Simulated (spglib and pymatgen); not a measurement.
**Sr₃CrN₃: one structure**

Here is the system:

```xyz
14
Lattice="7.7866 0.0000 0.0000 -3.8933 6.7434 0.0000 0.0000 0.0000 5.2295" Properties=species:S:1:pos:R:3 pbc="T T T"
Sr     2.1776     4.8995     3.9222
Sr     1.7157     1.8438     1.3074
Sr     4.6322     4.3356     1.3074
Sr    -0.7389     2.4078     3.9222
Sr    -1.4386     6.1794     3.9222
Sr     5.3319     0.5639     1.3074
Cr     3.8933     2.2478     3.9222
Cr     0.0000     4.4956     1.3074
N      1.7166     4.6142     1.3074
N      2.1767     2.1291     3.9222
N      4.6488     3.7937     3.9222
N     -0.7555     2.9497     1.3074
N     -0.9610     5.9228     1.3074
N      4.8543     0.8205     3.9222
```

Question: Reduce this cell to its standard setting and name the space group.

Answer: Hexagonal, point group 6/m, Pearson symbol hP14; the primitive cell holds 14 atoms. Sites, in one of the equivalent choices of origin:

Space group P6₃/m (No. 176); a = b = 7.7866 Å, c = 5.2295 Å, α = β = 90.00°, γ = 120.00°

```tsv
atom	site	symmetry	x	y	z
Sr	6h	m..	0.3571	0.2734	0.2500
Cr	2c	-6..	0.3333	0.6667	0.2500
N	6h	m..	0.1217	0.4374	0.2500
```

Coordinates from mp-12906 of the Materials Project (computed, not measured). (spglib and pymatgen; tolerance 0.01 Å.)
